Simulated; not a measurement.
DFT, PBE, plane waves, the program's default PAW files: unreconstructed Si(100) slab of 6 layers, 1x1, O adatom, atoms displaced (Si6O), unrelaxed, 7 atoms. Basis and mesh were picked for this test and aren't claimed converged.

```yaml
cell: 3.84, 3.84, 18.39 Å; 90, 90, 90°
distance_to_the_nearest_atom: 2.05 to 2.39 Å
task: single point
k mesh: 6×6×1
hamiltonian.xc: pbe
kind_of_files: paw
scf.occupations.method: fermi_dirac
scf.occupations.width: 0.1 eV
scf.initial_density.chi_scale: 0.1
output.forces: true
binding of workers (--pin): off
k-point pools (--kpoint-pools): 1
memory maximum (--max-ram): 8GiB
accuracy: medium (default)
basis.precision: auto (default)
basis.xc_grid: 2 (default)
scf.eigensolver.kind: auto (default)
scf.convergence.dr2_threshold: 1e-07 (default)
scf.lower_state_search: light (default)
k-points after symmetry: 20
bands_at_the_start: 22
electrons: 30
plane waves at Γ: 5333
cutoff (eV): 420
FFT grid: 27×27×125
symmetry_operations: 1
```

Settings of this run: scf.mixing.algorithm = broyden, scf.mixing.preconditioner = auto, scf.mixing.beta = 0.1, scf.algorithm = auto; 4 threads.

```tsv
iteration	dr2 (eV)	Hψ
1	1.09e3	4530
2	6.57e2	3537
3	1.23e3	7966
4	1.18e3	742
5	1.69e3	2343
6	2.26e3	2194
7	6.63e1	4607
8	5.60e1	1249
9	5.06e1	836
10	5.65e1	1328
11	3.58e1	2509
12	8.81e1	1029
13	3.62e1	1065
14	3.32e1	1593
…	…	…
23	2.67e-1	824
24	2.42e0	757
25	4.46e0	1181
26	1.72e-1	1072
27	2.36e-1	558
28	2.63e-1	480
29	3.55e-2	448
30	2.61e-3	448
…	…	…
38	4.31e-6	440
39	2.10e-6	442
40	1.25e-6	703
41	8.90e-7	441
42	2.86e-7	684
43	1.98e-7	450
44	1.14e-7	507
45	5.93e-8	1555
```

It converged after 45 SCF iterations (all cycles of the run, searches included).

**Question.** Which change of one setting makes this cycle converge in far fewer steps?

**Answer.** This is not unique; one that fits is scf.mixing.beta = not set (17 SCF iterations (all cycles of the run, searches included)) or scf.mixing.beta = 1 (17 SCF iterations (all cycles of the run, searches included)) or scf.mixing.beta = 0.7 (19 SCF iterations (all cycles of the run, searches included)), all else kept. The other changes of this size gave: scf.mixing.beta = 0.3 (21). With more settings changed, the fewest of all runs of this system: scf.mixing.algorithm = auto (default), scf.mixing.beta = not set, scf.algorithm = direct_min (10). The first change moves the result by: energy under 0.001 meV/atom, forces (largest component) 0.27 meV/Å. Counts are of single runs.

Keys are those of the program.
